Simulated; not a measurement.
A geometry optimisation was started from the structure below. Zn(Et)2, multiplicity 1.

```xyz
15

Zn    -0.1432    -0.0052     0.2696
C      1.6321    -0.8485     1.0387
C      1.6279    -2.3603     0.7369
H      1.5479    -0.6967     2.1327
H      2.4781    -0.3668     0.6901
H      1.7081    -2.5232    -0.3522
H      0.7752    -2.8839     1.1078
H      2.5485    -2.7966     1.2042
C     -1.7389     0.8823    -0.6101
C     -1.4852     2.2905    -1.1435
H     -2.5947     0.9853     0.1124
H     -2.1199     0.3085    -1.4811
H     -0.7062     2.2951    -1.8591
H     -1.1490     2.9696    -0.3002
H     -2.3806     2.7499    -1.5462
```
Charge 0, spin multiplicity 1.

Question: Describe the outcome of relaxing it with PBE0/def2-TZVP, unrestricted.

Answer: After 7 energy evaluations the energy has fallen by 0.418 eV and the intended bonds are there, in a shape that is linear. The end point (C2): very flat minimum (lowest mode 3i cm⁻¹; its symmetry is not resolved).

Final geometry:
Bond lengths (Å): Zn1–C2 1.960, Zn1–C9 1.960, C2–C3 1.529, C2–H4 1.096, C2–H5 1.096, C3–H6 1.094, C3–H7 1.094, C3–H8 1.096, C9–C10 1.529, C9–H11 1.096, C9–H12 1.096, C10–H13 1.094, C10–H14 1.094, C10–H15 1.096; angles (°): C2–Zn1–C9 179.9, Zn1–C2–C3 115.6, Zn1–C2–H4 107.8, Zn1–C2–H5 107.8, C3–C2–H4 109.9, C3–C2–H5 109.9, H4–C2–H5 105.4, C2–C3–H6 112.0, C2–C3–H7 112.0, C2–C3–H8 112.0, H6–C3–H7 106.8, H6–C3–H8 106.9, H7–C3–H8 106.9, Zn1–C9–C10 115.7, Zn1–C9–H11 107.7, Zn1–C9–H12 107.8, C10–C9–H11 109.9, C10–C9–H12 109.9, H11–C9–H12 105.4, C9–C10–H13 112.0, C9–C10–H14 112.0, C9–C10–H15 112.0, H13–C10–H14 106.8, H13–C10–H15 106.9, H14–C10–H15 106.9.

No other multiplicity that converged ends lower. At the end point <S²> = 0.00. Bonds are judged by distance (1.2 times the sum of covalent radii, 1.32 for bridging hydrogen, 1.5 where pieces are held stiffly; atoms across a flat four-ring of two O, N, S or halogen bridges, and doubly bridged s-block atoms, are not joined).
